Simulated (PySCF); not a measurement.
Gas-phase reaction: B₂O₂ + 3 H₂ ⇌ 2 BH + 2 H₂O

Energies from PySCF, thermal terms from the rigid-rotor harmonic-oscillator model, ideal gas at 1 bar. The comparison is the NASA 1993 polynomial table, which mixes measured and estimated data. † marks an energy on the PBE0/def2-TZVP geometry and frequencies; other levels use their own. All species are closed-shell singlets. B3LYP is the form with VWN-RPA correlation. The table's entry may be an old estimate for B₂O₂, BH (not checked at source).

B3LYP/def2-TZVP† gives ΔH°(298 K) = 915.1 kJ.

Question: What does PBE0/def2-TZVP give, and where does the table lie?

Answer: PBE0/def2-TZVP: 901.7 kJ. Table: 857.7 kJ.
